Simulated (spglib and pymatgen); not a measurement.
# Er$_{2}$Mg$_{2}$Ru: a form to analyse

This cell was written in a non-standard basis with a shifted origin.

```xyz
5
Lattice="-1.6872 -1.6872 31.1386 1.6872 1.6872 -10.3795 -1.6872 1.6872 10.3795" Properties=species:S:1:pos:R:3 pbc="T T T"
Er    -0.2438     0.4400    18.6482
Er    -1.9310    -1.2472    32.2940
Mg    -0.2438     0.4400     5.7217
Mg    -0.2438     0.4400    14.0818
Ru    -0.2438     0.4400     9.9018
```

Reduce this cell to its standard setting and name the space group.

Tetragonal, point group 4/mmm, Pearson symbol tI10; the primitive cell holds 5 atoms. Sites, in one of the equivalent choices of origin:

Space group I4/mmm (No. 139); a = b = 3.3745 Å, c = 20.7591 Å, α = β = γ = 90.00°

```csv
atom,site,symmetry,x,y,z
Er,4e,4mm,0.0000,0.0000,0.4213
Mg,4e,4mm,0.0000,0.0000,0.2014
Ru,2a,4/mmm,0.0000,0.0000,0.0000
```

Structure: Materials Project mp-1070135, relaxed with DFT. (spglib and pymatgen; tolerance 0.01 Å.)
